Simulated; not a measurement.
# Band edges and screening of 1T-CrX₂ layers

How do lattice constant, gap, band edges against the vacuum and out-of-plane screening change with the anion?

How it was computed: unnamed code, plane waves with PAW datasets (the program's set soft_2), PBE with D3(BJ) or D4 dispersion as listed, spin-polarised where a moment is listed. Cell and atoms are relaxed, then single points with 18 Å of vacuum and a dipole correction give the bands along the symmetry path and the vacuum levels; the slope of the dipole p over the fields up to 0.1 V/Å along the normal (atoms held, so electronic screening alone; stronger fields, where run, are left out of the fit) is quoted as p/(ε₀AE), the thickness of a perfect conductor with the same dipole.

The runs side by side:

```
    layer  upper / lower face  dispersion  moment (μB a cell)  a (Å)  gap (eV)  ionisation energy (eV)  affinity (eV)  work function (eV)  vacuum step (eV)  outer atoms apart (Å)  equivalent conductor (Å)
  1T-CrO2               O / O          D3                 2.0   2.88      none                       -              -                7.00              0.00                   1.91                      3.05
 1T-CrSSe              S / Se          D3                 2.2   3.34      none                       -              -                5.70             +0.24                   2.88                      5.03
 1T-CrSe2             Se / Se          D3                 2.2   3.41      none                       -              -                5.42              0.00                   3.00                      5.28
 1T-CrSTe              S / Te          D3                 2.5   3.44      none                       -              -                5.61             +0.86                   3.09                      5.47
1T-CrSeTe             Se / Te          D3                 2.5   3.50      none                       -              -                5.34             +0.43                   3.21                      5.70
 1T-CrTe2             Te / Te          D3                 2.4   3.63      none                       -              -                5.02              0.00                   3.35                      6.07
```

What this shows: The rows are sorted by lattice constant, from 2.88 Å (1T-CrO2) to 3.63 Å (1T-CrTe2). Not one of the 6 layers has a gap over 0.05 eV. The equivalent conductor thickness less the distance between the outer atoms runs from +1.1 to +2.7 Å. The work functions of the gapless layers run from 5.02 eV (1T-CrTe2) to 7.00 eV (1T-CrO2). Layers without a mirror or inversion between their faces carry a dipole and a step between the vacuum levels, largest in 1T-CrSTe, 0.86 eV. 1T-CrO2, 1T-CrSSe, 1T-CrSe2, 1T-CrSTe, 1T-CrSeTe and 1T-CrTe2 keep a moment.

**Limits.** The layers are built from prototypes, and no phonons were run to test their stability; OH-capped layers and open-shell layers run without spin are not listed. Spin-orbit coupling is left out. In the rows with elements from Sb on, spin-orbit coupling can change gaps by tenths of an eV. Edges and work functions are for the upper face; the vacuum step is the upper vacuum level less the lower. Spin-polarised layers come from one ferromagnetic start in the smallest cell, without a Hubbard term, so a missing gap can be the functional's fault. The table is a selection: not every member that was run is listed.

Measured cost of this study's runs, whether or not they are used above (PBE-D3(BJ), spin-polarised, 3 atoms, cutoff 420 eV), on shared hosts:

| run | formula | k-mesh | hardware | runs | wall time |
| --- | --- | --- | --- | --- | --- |
| cell relaxation | CrO2 | 12×12×1 | 2 threads of Arm Neoverse N1 | 1 | 2.1 min |
| SCF, bands and DOS | CrO2 | 18×18×1 | 2 threads of Arm Neoverse N1 | 2 | 66 to 68 s each |
| SCF and bands | CrO2 | 18×18×1 | 2 threads of Arm Neoverse N1 | 3 | 47 to 50 s each |
| cell relaxation | CrSeS | 12×12×1 | 2 threads of Arm Neoverse V2 | 1 | 2.3 min |
| SCF, bands and DOS | CrSeS | 18×18×1 | 2 threads of Arm Neoverse V2 | 1 | 33 s |
| SCF and bands | CrSeS | 18×18×1 | 2 threads of Arm Neoverse V2 | 2 | 31 to 32 s each |
| cell relaxation | CrSe2 | 12×12×1 | 2 threads of Arm Neoverse V1 | 1 | 2 min |
| SCF, bands and DOS | CrSe2 | 18×18×1 | 2 threads of Arm Neoverse V1 | 1 | 42 s |
| SCF and bands | CrSe2 | 18×18×1 | 2 threads of Arm Neoverse V1 | 2 | 41 s each |
| cell relaxation | CrTeS; CrTeSe | 12×12×1 | 2 threads of Intel Xeon 6975P-C (Granite Rapids) | 2 | 2 to 2.5 min each |
| SCF, bands and DOS | CrTeS; CrTeSe | 18×18×1 | 2 threads of Intel Xeon 6975P-C (Granite Rapids) | 2 | 17 to 29 s each |
| SCF and bands | CrTeS; CrTeSe | 18×18×1 | 2 threads of Intel Xeon 6975P-C (Granite Rapids) | 4 | 17 to 28 s each |
| cell relaxation | CrTe2 | 12×12×1 | 2 threads of Intel Xeon Platinum 8488C (Sapphire Rapids) | 1 | 95 s |
| SCF, bands and DOS | CrTe2 | 18×18×1 | 2 threads of Intel Xeon Platinum 8488C (Sapphire Rapids) | 1 | 38 s |
| SCF and bands | CrTe2 | 18×18×1 | 2 threads of Intel Xeon Platinum 8488C (Sapphire Rapids) | 2 | 37 s each |

[Logs are printed without paths, hosts, clocks, repeated set-up lines and the standing remarks that a program may print on its own settings, such as how far it seeks lower states.]
